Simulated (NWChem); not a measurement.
```csv
,SMILES,formula,geometry optimised at
A,C#CC1=C[SiH2]O1,C4H4OSi,PBE0/def2-SVP
B,O=C1COC1(F)F,C3H2F2O2,PBE-D3(BJ)/def2-SVP
C,[CH3][Al]([F])[N]=C=O,C2H3AlFNO,PBE0/def2-SVP
D,C[Si@H](O)CF,C2H7FOSi,PBE-D3(BJ)/def2-SVP
```

### Question
Rank by dipole moment, lowest first, as NWChem gives it at PBE0/cc-pVDZ. Flexible species stand in one conformer each, which need not be the lowest.

### Answer
A (1.14 D), D (1.75 D), B (2.42 D), C (2.73 D)
